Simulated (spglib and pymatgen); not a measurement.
Simulated powder pattern, Fe Kα, λ = 1.93735 Å (kinematic, ideal powder, no thermal factors, no anomalous dispersion; the 14 strongest lines at most, above 1 %, up to 2θ = 90°):

| 2θ (°) | I/Imax (%) |
|---|---|
| 26.09 | 31 |
| 37.23 | 100 |
| 46.03 | 9.6 |
| 53.68 | 17 |
| 60.63 | 14 |
| 67.14 | 36 |
| 79.36 | 11 |
| 85.25 | 7.4 |

Problem. Pick the candidate that matches the pattern.
A) KI, Pm-3m (No. 221), a = b = c = 4.2912 Å, α = β = γ = 90.00°
B) CrI3, P3₁12 (No. 151), a = b = 6.9685 Å, c = 20.7559 Å, α = β = 90.00°, γ = 120.00°
C) KCl, Pm-3m (No. 221), a = b = c = 3.8392 Å, α = β = γ = 90.00°
D) KBr, Pm-3m (No. 221), a = b = c = 4.0435 Å, α = β = γ = 90.00°

Solution. A, KI, Pm-3m (No. 221), a = b = c = 4.2912 Å, α = β = γ = 90.00°

Other candidates: KBr, DFT-relaxed, Materials Project mp-570891; CrI3, DFT-relaxed, Materials Project mp-1213805; KCl, DFT-relaxed, Materials Project mp-23289.

The structure is the DFT-relaxed one (GGA, GGA+U or r2SCAN) of Materials Project entry mp-22901. By spglib and pymatgen, symprec 0.01 Å.
